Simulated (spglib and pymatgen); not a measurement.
Y5Ir2 in C2/c

Space group C2/c (No. 15); a = 15.7794 Å, b = 6.5493 Å, c = 7.2313 Å, α = γ = 90.00°, β = 96.75°

```tsv
atom	site	symmetry	x	y	z
Y	8f	1	0.0909	0.1208	0.4185
Y	8f	1	0.2787	0.0674	0.1811
Y	4e	2	0.0000	0.5728	0.2500
Ir	8f	1	0.1093	0.2815	0.0732
```

Q: Generate every atomic position in the conventional cell.

A: 28 atoms, in fractional coordinates:

| atom | x | y | z |
|---|---|---|---|
| Y | 0.0909 | 0.1208 | 0.4185 |
| Y | 0.0909 | 0.8792 | 0.9185 |
| Y | 0.4091 | 0.3792 | 0.5815 |
| Y | 0.4091 | 0.6208 | 0.0815 |
| Y | 0.5909 | 0.3792 | 0.9185 |
| Y | 0.5909 | 0.6208 | 0.4185 |
| Y | 0.9091 | 0.1208 | 0.0815 |
| Y | 0.9091 | 0.8792 | 0.5815 |
| Y | 0.2213 | 0.4326 | 0.8189 |
| Y | 0.2213 | 0.5674 | 0.3189 |
| Y | 0.2787 | 0.0674 | 0.1811 |
| Y | 0.2787 | 0.9326 | 0.6811 |
| Y | 0.7213 | 0.0674 | 0.3189 |
| Y | 0.7213 | 0.9326 | 0.8189 |
| Y | 0.7787 | 0.4326 | 0.6811 |
| Y | 0.7787 | 0.5674 | 0.1811 |
| Y | 0.0000 | 0.4272 | 0.7500 |
| Y | 0.0000 | 0.5728 | 0.2500 |
| Y | 0.5000 | 0.0728 | 0.2500 |
| Y | 0.5000 | 0.9272 | 0.7500 |
| Ir | 0.1093 | 0.2815 | 0.0732 |
| Ir | 0.1093 | 0.7185 | 0.5732 |
| Ir | 0.3907 | 0.2185 | 0.9268 |
| Ir | 0.3907 | 0.7815 | 0.4268 |
| Ir | 0.6093 | 0.2185 | 0.5732 |
| Ir | 0.6093 | 0.7815 | 0.0732 |
| Ir | 0.8907 | 0.2815 | 0.4268 |
| Ir | 0.8907 | 0.7185 | 0.9268 |

Structure: Materials Project mp-1104365, relaxed with DFT. (spglib and pymatgen; tolerance 0.01 Å.)
